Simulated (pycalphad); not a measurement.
Source of the numbers: pycalphad with the COST 507 light-alloy database (1999); pressure 1 atm. The database dates from 1999; later assessments differ in places, in temperatures and in the compounds included. Phase fractions are per mole of atoms.

### Question
Give the equilibrium state of Zr-61.73Sn (wt.%) at 1400 K.

### Answer
SN2ZR, fraction 0.612, with 72.2 Sn wt.%; SN3ZR5, fraction 0.388, with 43.8 Sn wt.%.

### Question
Give the equilibrium state of Zr-61.73Sn (wt.%) at 1920 K.

### Answer
```
T = 1920.00 K, P = 101325 Pa, N = 1 mol of atoms
G = -221204 J/mol, H = 32790 J/mol, S = 132.29 J/(mol K)  (SER reference)
chemical potentials (J/mol): Zr -246739, Sn -200606
phase             fraction      x(Zr)      x(Sn)
LIQUID              0.8330     0.4107     0.5893
SN3ZR5              0.1670     0.6250     0.3750
```

Database names, with the compositions (at.%) that they take in these runs: SN3ZR5: Zr 62 Sn 38; SN2ZR: Sn 67 Zr 33.
